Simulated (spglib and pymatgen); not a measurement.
Film: CsVI3, P6₃/mmc (No. 194), a = b = 8.2311 Å, c = 6.9511 Å, α = β = 90.00°, γ = 120.00°.

Substrate: GaN, P6₃mc (No. 186), a = b = 3.1889 Å, c = 5.1924 Å, α = β = 90.00°, γ = 120.00°; face (001).

**Question.** Find a small coincidence cell for low-index faces of CsVI3 on GaN (001), and its misfit.

**Answer.** Several could match; the one computed here: lattice matching after Zur and McGill, cells up to 250 Å², about 3 % in length and 1 % in angle, strain as put on the film; geometry alone, chemistry at the interface ignored.

```tsv
film face	film meshes	substrate meshes	area (Å²)	side 1 (Å)	side 2 (Å)	angle (°)	strain 1 (%)	strain 2 (%)
(001)	1	7	61.6	8.44	8.44	60.0	+2.5	+2.5
(100)	none	–	–	–	–	–	–	–
(110)	none	–	–	–	–	–	–	–
(101)	none	–	–	–	–	–	–	–
```

GaN: The structure is the DFT-relaxed one (GGA, GGA+U or r2SCAN) of Materials Project entry mp-804.

Coordinates from mp-22991 of the Materials Project (computed, not measured). (spglib and pymatgen; tolerance 0.01 Å.)
